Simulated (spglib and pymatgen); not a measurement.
**Rb₂Mn₃Te₄ in Ibam**

Space group Ibam (No. 72); a = 6.5404 Å, b = 12.7910 Å, c = 15.2229 Å, α = β = γ = 90.00°

```
atom  site  symmetry       x       y       z
----  ----  --------  ------  ------  ------
Rb      8j       ..m  0.2363  0.3760  0.0000
Mn      4a       222  0.0000  0.0000  0.2500
Mn      8g       .2.  0.0000  0.2637  0.2500
Te     16k         1  0.2304  0.1296  0.1434
```

**Question.** Decompose the zone-centre vibrations into irreducible representations and say which are IR or Raman active.

**Answer.** Point group mmm, 18 atoms in the primitive cell, 54 modes. Γ = 6Ag + 8B1g + 6B2g + 7B3g + 5Au + 7B1u + 7B2u + 8B3u. Acoustic: B1u + B2u + B3u. IR active: 6B1u + 6B2u + 7B3u. Raman active: 6Ag + 8B1g + 6B2g + 7B3g. Silent: 5Au. (Labels as in phonopy's character tables, standard setting.)

Coordinates from mp-1209522 of the Materials Project (computed, not measured). By spglib and pymatgen, symprec 0.01 Å.
